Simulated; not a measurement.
Output of an unnamed-code run (abridged):

```
WARN dft: RAYON_NUM_THREADS=1 ignored (pool sized by the plan → 1); use --threads N
basis.fft_grid_basis auto: the FFT boxes are laid along the combinations [[1, 0, -1], [0, 1, -1], [0, 0, 1]] of the cell's own vectors, 4.310, 4.310 and 8.436 …
Pseudopotentials: kind: paw
Pseudopotential: Cs, paw, valence charge 9
Pseudopotential: La, paw, valence charge 11
Pseudopotential: S, paw, valence charge 6
Crystal: 4 atoms, lattice volume = 129.685 Å³
Basis set: ecut = 420 eV, 2511 PW (Γ), FFT grids on a1−a3, a2−a3, a3, exchange–correlation on 60×60×120 points (8 copies of the dense FFT grid, shifted against one another)
Bands: 20, of which v1, the nominal top of the filled ones, is band 16 counted from 1 (15 counted from 0)
Symmetry: 6 space group operations
Space group: R3m (ITA 160), of the structure as read, at distance tolerance 5.1e-5 Å
k-points: 44 of 343 (time reversal used)
PAW frozen core: Cs, regenerated for the run's functional, and the local potential with it
PAW frozen core: La, regenerated for the run's functional, and the local potential with it
PAW frozen core: S, regenerated for the run's functional, and the local potential with it
Initial density: superposition of atomic densities (neutral atoms: chi_scale 0, normalization atom), corrected by the library's trained network
Initial wavefunctions: pseudopotential atomic-orbital guess
Eigensolver: davidson
Functional: x = pbesol(κ = 0.804, μ = 0.12345679012345678), c = pbesol(β = 0.046)
SCF iter   1: F=—  HF=-13524.472943 eV  |F-HF|=—  |Δ(HF+E_count)|=         —  Δρ=4.09e-3  dr2=4.37e-2  ethr=1.77e-3  ⟨swp⟩=6.3  Hψ=3790  notcnv=0  defer=45
all-band conjugate gradients solve this SCF's bands
preconditioner: auto → Resta (q_TF=auto, 2.161 Å⁻¹)
SCF iter   2: F=—  HF=-13524.462031 eV  |F-HF|=—  |Δ(HF+E_count)|=   1.09e-2  Δρ=1.25e-3  dr2=3.28e-3  ethr=1.37e-4  ⟨swp⟩=3.5  Hψ=1829  notcnv=0  defer=82
SCF iter   3: F=—  HF=-13524.461591 eV  |F-HF|=—  |Δ(HF+E_count)|=   4.40e-4  Δρ=5.78e-4  dr2=5.42e-4  ethr=1.03e-5  ⟨swp⟩=3.9  Hψ=1743  notcnv=0  defer=85
SCF iter   4: F=—  HF=-13524.461643 eV  |F-HF|=—  |Δ(HF+E_count)|=   5.21e-5  Δρ=1.45e-4  dr2=3.83e-5  ethr=1.69e-6  ⟨swp⟩=2.9  Hψ=1560  notcnv=0  defer=87
SCF iter   5: F=—  HF=-13524.461660 eV  |F-HF|=—  |Δ(HF+E_count)|=   1.74e-5  Δρ=3.10e-5  dr2=1.59e-6  ethr=1.20e-7  ⟨swp⟩=2.0  Hψ=1268  notcnv=0  defer=57
SCF iter   6: F=—  HF=-13524.461663 eV  |F-HF|=—  |Δ(HF+E_count)|=   3.01e-6  Δρ=8.51e-6  dr2=1.47e-7  ethr=4.97e-9  ⟨swp⟩=2.0  Hψ=1505  notcnv=0  defer=54
SCF iter   7: F=-13524.461664 eV  HF=-13524.461664 eV  |F-HF|=8.66e-9  |Δ(HF+E_count)|=   3.07e-7  Δρ=1.96e-6  dr2=8.87e-9  ethr=3.13e-10  ⟨swp⟩=11.2  Hψ=5919  notcnv=0
SCF 1 converged in 7 iterations: F = -13524.461664 eV  dr2 = 8.87e-9
SCF converged after 7 iterations
Free energy (F): -13524.461664 eV
Harris-Foulkes:  -13524.461664 eV  (|F-HF|=8.66e-9)
Internal energy: -13524.461664 eV  (E = F + TS)
E sigma→0 (E₀):  -13524.461664 eV
Fermi energy:    5.511854 eV
--- Per-component energies (eV) ---
  E_band       = -110.423960
  E_kinetic    = 547.579048
  E_local      = -975.834052  (includes V_loc(G=0)·N_el)
  E_nonlocal   = 186.384805
  E_hartree    = 339.388144
  E_xc         = -504.283364
  E_vxc        = -449.392661  (∫ρ·V_xc dr)
  E_paw        = -11481.516150  (= ΣΔE_a)
  E_vpaw       = -97.937915  (= ΣTr[D̂ρ^β])
  E_aug_tail   = 0.000002  (compensation charges beyond the density's cutoff)
  E_ewald      = -1636.617665
  E_core_change = 0.437568  (= ΣΔE_core)
  E_smearing   = -0.000000  (= −TS)
  E_closure    = 0.000000  (closes the sum)
  Σ components = -13524.461664   (vs F -13524.461664, Δ=0.00e0)
--- Forces (eV/Å), atoms counted from 1 ---
  atom   1  Cs     0.00000000     0.00000000    -0.11829479
  atom   2  La     0.00000000    -0.00000000     0.11922317
  atom   3  S      0.00000000     0.00000000    -0.06096297
  atom   4  S      0.00000000    -0.00000000     0.06003061
  max |Σ_I F_I| component: 3.98e-6 eV/Å
--- Stress (GPa, compression-positive) ---
       -1.010432       0.000000       0.000000
        0.000000      -1.010432       0.000000
        0.000000       0.000000      -1.403210
  P = ⅓ Tr σ = -1.1414 GPa (-11.414 kbar)
  The stress holds the Pulay correction. Without it, at fixed plane waves, as pw.x and ABINIT print it: P = -1.1430 GPa
--- Band table (eV; the first three rows and the last of 44) ---
  k-point 0: bands = ["-25.3593", "-15.0737", "-9.3886", "-8.9318", "-8.9318", "-5.0311", "-4.3865", "-1.6119", "-1.5490", "-1.5490", "3.4432", "4.1048", "4.1048", "5.3809", "5.5119", "5.5119", "8.8618", "9.1502", "9.2296", "9.2296"]
  k-point 1: bands = ["-25.3535", "-15.0565", "-9.3480", "-9.0674", "-8.9512", "-4.8770", "-4.4476", "-1.7225", "-1.6445", "-1.5907", "3.6620", "4.1542", "4.1979", "5.0158", "5.3790", "5.3967", "8.8183", "9.2354", "9.2391", "9.3279"]
  k-point 2: bands = ["-25.3404", "-15.0176", "-9.3589", "-9.2317", "-8.9944", "-4.7395", "-4.4295", "-2.0524", "-1.6971", "-1.6816", "3.8721", "4.0990", "4.3657", "4.6314", "5.2235", "5.3626", "8.5818", "9.1994", "9.2190", "9.2580"]
  k-point 43: bands = ["-25.3535", "-15.0568", "-9.3435", "-9.0681", "-8.9512", "-4.9814", "-4.3272", "-1.7160", "-1.6750", "-1.5905", "3.8613", "3.9533", "4.2124", "5.1048", "5.2414", "5.3641", "8.6206", "9.2427", "9.2470", "9.3830"]
```

The structure:

```xyz
4
Lattice="2.1551 1.2443 8.0601 -2.1551 1.2443 8.0601 0.0000 -2.4886 8.0601" Properties=species:S:1:pos:R:3 pbc="T T T"
Cs     0.0000     0.0000     0.0500
La     0.0000     0.0000    12.0902
S      0.0000     0.0000     5.5395
S      0.0000     0.0000    18.6409
```

Q: Write an input that gives this output.

A: Other spellings and defaults could give the same log, and not every line can be read from it. The input that was run (DFT, PBEsol, plane waves, default PAW files made with PBE):

Input for the unnamed code:
```yaml
# CsLaS2
crystal:
  lattice:
    - [2.155150, 1.244276, 8.060144]
    - [-2.155150, 1.244276, 8.060144]
    - [0.000000, -2.488553, 8.060144]
  atoms:
    - { symbol: Cs, position: [0.002068, 0.002068, 0.002068] }
    - { symbol: La, position: [0.500000, 0.500000, 0.500000] }
    - { symbol: S, position: [0.229090, 0.229090, 0.229090] }
    - { symbol: S, position: [0.770910, 0.770910, 0.770910] }
basis:
  ecutwfc: 420.0
kpoints:
  mp_grid: { grid: [7, 7, 7] }
hamiltonian:
  xc: pbesol
  pseudopotentials: { kind: paw }
scf:
  occupations: { method: fixed }
output:
  forces: true
  eigenvalues: true
  stress: true
```

The starting cell comes from a database of computed structures (which also holds hypothetical and non-ambient phases and stackings), without a prior relaxation at this level. Its lattice was rescaled by up to half a per cent. One atom was moved a little off its site on purpose. The unnamed code's pressure includes its estimate of the finite-basis (Pulay) stress.

The unnamed code is a first-principles code.
